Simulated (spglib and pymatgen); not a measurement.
KPrTe$_{4}$ structure problem

The cell below is in an arbitrary setting: basis, origin, orientation and order of atoms are not standard.

```
KPrTe4
1.0
    6.98899     6.98899    -8.85584
    6.98899     6.98899     0.00000
    6.98899     0.00000     8.85584
K Pr Te
2 2 8
Direct
  0.17359   0.40288   0.02101
  0.17359   0.90288   0.02101
  0.67359   0.90288   0.02101
  0.67359   0.40288   0.02101
  0.95623   0.97858   0.52101
  0.23955   0.19526   0.80433
  0.39095   0.04386   0.52101
  0.95623   0.26190   0.52101
  0.67427   0.26054   0.80433
  0.10763   0.11050   0.23769
  0.67291   0.04522   0.23769
  0.39095   0.32718   0.52101
```

Problem. Determine the space group and list the independent atoms.

Solution. Tetragonal, point group 4/mmm, Pearson symbol tP12; the primitive cell holds 12 atoms. Sites, in one of the equivalent choices of origin:

Space group P4/nbm, origin choice 1 (No. 125); a = b = 6.989 Å, c = 8.856 Å, α = β = γ = 90.00°

```tsv
atom	site	symmetry	x	y	z
K	2a	422	0.0000	0.0000	0.0000
Pr	2b	422	0.5000	0.5000	0.5000
Te	8m	..m	0.1417	0.3583	0.2826
```

Coordinates from mp-11132 of the Materials Project (computed, not measured). (spglib and pymatgen; tolerance 0.01 Å.)
